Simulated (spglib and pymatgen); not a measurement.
Simulated powder pattern, Fe Kα, λ = 1.93735 Å (kinematic, ideal powder, no thermal factors, no anomalous dispersion; the 14 strongest lines at most, above 1 %, up to 2θ = 90°):

```csv
2θ (°),I/Imax (%)
19.30,2.3
22.32,3.1
31.78,100
37.45,5.4
45.56,28
49.91,5.1
56.61,38
60.39,1.8
66.40,17
69.87,1.3
75.49,22
84.22,5.8
```

To which candidate does the pattern belong?
A) Cs2HgMoF6, Fm-3m (No. 225), a = b = c = 10.0080 Å, α = β = γ = 90.00°
B) Cs2KMoF6, Fm-3m (No. 225), a = b = c = 9.4147 Å, α = β = γ = 90.00°
C) Cs2AgMoF6, Fm-3m (No. 225), a = b = c = 9.1785 Å, α = β = γ = 90.00°
D) Cs2TaHgF6, Fm-3m (No. 225), a = b = c = 10.0701 Å, α = β = γ = 90.00°

A, Cs2HgMoF6, Fm-3m (No. 225), a = b = c = 10.0080 Å, α = β = γ = 90.00°

Other candidates: Cs2KMoF6, DFT-relaxed, Materials Project mp-557133; Cs2AgMoF6, DFT-relaxed, Materials Project mp-1113226; Cs2TaHgF6, DFT-relaxed, Materials Project mp-1112610.

The structure is the DFT-relaxed one (GGA, GGA+U or r2SCAN) of Materials Project entry mp-1113177. Analysis: spglib and pymatgen, 0.01 Å.
